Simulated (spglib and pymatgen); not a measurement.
A powder of BaAlGe is hexagonal.

Simulated powder pattern, Ag Kα, λ = 0.560885 Å (kinematic, ideal powder, no thermal factors, no anomalous dispersion; the 18 strongest lines at most, above 1 %, up to 2θ = 30°):

```tsv
2θ (°)	I/Imax (%)
8.53	19
10.53	100
12.32	17
14.81	32
15.00	9.3
17.11	3.2
18.20	23
19.31	31
20.42	17
21.14	3.5
23.54	22
25.32	8.7
25.79	6.3
25.91	3.9
28.68	9.0
28.99	8.6
29.46	11
29.87	3.9
```

Problem. Index the lines and give the lattice centring and cell parameters.

Solution. Centring P, a = b = 4.353 Å, c = 5.228 Å, α = β = 90.00°, γ = 120.00°. Lines: 8.53° (1 0 -1 0), 10.53° (1 0 -1 1), 12.32° (0002), 14.81° (1 1 -2 0), 15.00° (1 0 -1 2), 17.11° (2 0 -2 0), 18.20° (2 0 -2 1), 19.31° (1 1 -2 2), 20.42° (1 0 -1 3), 21.14° (2 0 -2 2), 23.54° (2 1 -3 1), 25.32° (2 0 -2 3), 25.79° (3 0 -3 0), 25.91° (2 1 -3 2), 28.68° (3 0 -3 2), 28.99° (1 1 -2 4), 29.46° (2 1 -3 3), 29.87° (2 2 -4 0). The structure behind the pattern has space group P-6m2 (No. 187); the lines alone need not fix it.

Coordinates from mp-13272 of the Materials Project (computed, not measured). (spglib and pymatgen; tolerance 0.01 Å.)
